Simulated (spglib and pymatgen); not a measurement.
A powder of Zr$_{4}$Ir$_{2}$N is cubic.

Simulated powder pattern, Cu Kα, λ = 1.54184 Å (kinematic, ideal powder, no thermal factors, no anomalous dispersion; the 18 strongest lines at most, above 1 %, up to 2θ = 90°):

```csv
2θ (°),I/Imax (%)
12.34,14
24.82,17
28.73,9.1
35.38,20
37.61,100
41.09,25
43.06,6.2
43.70,14
50.91,4.4
52.59,9.4
56.91,8.5
63.52,27
64.99,7.8
68.83,4.7
69.30,13
76.23,19
79.84,4.7
80.28,4.9
```

Assign Miller indices and find the cell.

Centring F, a = b = c = 12.4272 Å, α = β = γ = 90.00°. Lines: 12.34° (111), 24.82° (222), 28.73° (400), 35.38° (422), 37.61° (511)+(333), 41.09° (440), 43.06° (531), 43.70° (442), 50.91° (444), 52.59° (711)+(551), 56.91° (731)+(553), 63.52° (660)+(822), 64.99° (555)+(751), 68.83° (911)+(753), 69.30° (842), 76.23° (933)+(755), 79.84° (951)+(773), 80.28° (10 2 2)+(666). The structure behind the pattern has space group Fd-3m, origin choice 1 (No. 227); the lines alone need not fix it.

Coordinates from mp-1193886 of the Materials Project (computed, not measured). Worked out with spglib and pymatgen to 0.01 Å.
